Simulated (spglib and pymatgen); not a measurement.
Space group P4/nmm, origin choice 1 (No. 129); a = 4.496 Å, b = 4.496 Å, c = 9.883 Å, α = 90.00°, β = 90.00°, γ = 90.00°

```csv
atom,site,symmetry,x,y,z
Nd,2c,4mm,0.5000,0.0000,0.2492
Sb,2c,4mm,0.0000,0.5000,0.1487
Sb,2b,-4m2,0.5000,0.5000,0.5000
Pd,2a,-4m2,0.0000,0.0000,0.0000
```

Problem. How many optical modes are there at Γ, of which symmetry, and which show in IR and Raman spectra?

Solution. Point group 4/mmm, 8 atoms in the primitive cell, 24 modes. Γ = 2A1g + 2B1g + 4Eg + 4A2u + 4Eu. Acoustic: A2u + Eu. IR active: 3A2u + 3Eu. Raman active: 2A1g + 2B1g + 4Eg. Silent: none. (Labels as in phonopy's character tables, standard setting.)

Structure: Materials Project mp-21122, relaxed with DFT. Analysis: spglib and pymatgen, 0.01 Å.
